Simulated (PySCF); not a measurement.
Gas-phase reaction: 2 GeH3 + 2 GeF4 = 3 GeH2F2 + GeF2

Method: PySCF energies plus ideal-gas RRHO corrections (1 bar). † marks an energy on the PBE0/def2-TZVP geometry and frequencies; other levels use their own. CCSD(T) freezes the core. 6-31G* has spherical d functions here. Open shells (unrestricted): GeH3 (multiplicity 2); the rest are closed-shell singlets. B3LYP is the form with VWN-RPA correlation. Ge: all electrons, no relativistic terms. GeH3, GeH2F2: computed as isolated molecules; such fragments, hydroxides, amides, oligomers or adducts are transient or little studied in the gas. CCSD(T) isn't extrapolated to the basis-set limit; its ΔH°(298 K) is -215.0 kJ in def2-SVP and -224.3 kJ in def2-TZVPP. The harmonic model lacks anharmonicity and excited electronic states, which grow with temperature; levels with a mode under 35 cm⁻¹ are left out.

ΔH° and ΔS° at 298 K: B3LYP/6-31G* -255 kJ, 36 J/K; B3LYP/def2-TZVP† -279 kJ, 37 J/K; CCSD(T)/def2-SVP† -215 kJ, 37 J/K; HF/def2-TZVP† -166 kJ, 37 J/K.

**Question.** With the heat capacities included, give log10 K (1 bar) at 800, 1200, 1600, 1800, 2500 K from B3LYP/6-31G*, B3LYP/def2-TZVP†, CCSD(T)/def2-SVP†, HF/def2-TZVP†.

**Answer.** 
```tsv
T (K)	B3LYP/6-31G*	B3LYP/def2-TZVP†	CCSD(T)/def2-SVP†	HF/def2-TZVP†
800	18.3	20.0	15.8	12.6
1200	12.6	13.8	11.0	8.9
1600	9.8	10.7	8.6	7.0
1800	8.8	9.7	7.8	6.4
2500	6.7	7.3	6.0	5.0
```
